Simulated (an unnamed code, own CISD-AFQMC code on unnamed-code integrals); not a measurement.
HGa, SMILES `[GaH]` (lower singlet) (charge 0, multiplicity 1). This singlet lies 2.07 eV below the relaxed triplet at the level composite: frozen-core CCSD(T) with HF/cc-pV5Z and the correlation energy extrapolated as X^-3 from cc-pVQZ and cc-pV5Z, plus CCSDT(Q) minus CCSD(T) in cc-pVTZ // B3LYP-D3(BJ)/def2-TZVP (unnamed code).

Cartesian coordinates (Å):
SMILES: [GaH]
```xyz
2

Ga     0.8445     0.0000     0.0000
H     -0.8445     0.0000     0.0000
```
Charge 0, spin multiplicity 1.

Frozen-core correlation energies in cc-pVDZ at a geometry from B3LYP-D3(BJ)/def2-TZVP, on an HF energy of -1923.76663 Ha (<S^2> = 0.00). Wave-function levels are from the unnamed code, the walk from an own CISD-AFQMC code on the unnamed code integrals (time step 0.005/Ha, trial state from CCSD amplitudes, largest double 0.07).

```tsv
level	correlation energy (mHa)
MP2	-66.7
CCSD	-87.6
CCSD(T)	-89.8
CCSDTQ	-90.1
```

### Question
What correlation energy does phaseless AFQMC give, and where does it lie among these levels?

### Answer
-90.0 ± 0.1 mHa (one standard error). AFQMC minus each level: MP2 -23.4 mHa, CCSD -2.5 mHa, CCSD(T) -0.2 mHa, CCSDTQ +0.0 mHa.
